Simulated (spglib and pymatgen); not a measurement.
```cif
data_Al2Ce2Si4
_chemical_formula_sum 'Ce2 Al2 Si4'
_space_group_name_H-M_alt 'P-3m1'
_space_group_IT_number 164
_space_group_name_Hall '-P 3 2"'
_cell_length_a 4.14447
_cell_length_b 4.14447
_cell_length_c 10.91442
_cell_angle_alpha 90.000
_cell_angle_beta 90.000
_cell_angle_gamma 120.000
loop_
_atom_site_label
_atom_site_type_symbol
_atom_site_symmetry_multiplicity
_atom_site_Wyckoff_symbol
_atom_site_fract_x
_atom_site_fract_y
_atom_site_fract_z
_atom_site_occupancy
Ce1 Ce 2 c 0.00000 0.00000 0.17888 1
Al1 Al 2 d 0.33333 0.66667 0.41414 1
Si1 Si 2 d 0.33333 0.66667 0.00306 1
Si2 Si 2 d 0.66667 0.33333 0.35089 1
```

How many optical modes are there at Γ, of which symmetry, and which show in IR and Raman spectra?

Point group -3m, 8 atoms in the primitive cell, 24 modes. Γ = 4A1g + 4Eg + 4A2u + 4Eu. Acoustic: A2u + Eu. IR active: 3A2u + 3Eu. Raman active: 4A1g + 4Eg. Silent: none. (Labels as in phonopy's character tables, standard setting.)

The structure is the DFT-relaxed one (GGA, GGA+U or r2SCAN) of Materials Project entry mp-9400. Worked out with spglib and pymatgen to 0.01 Å.
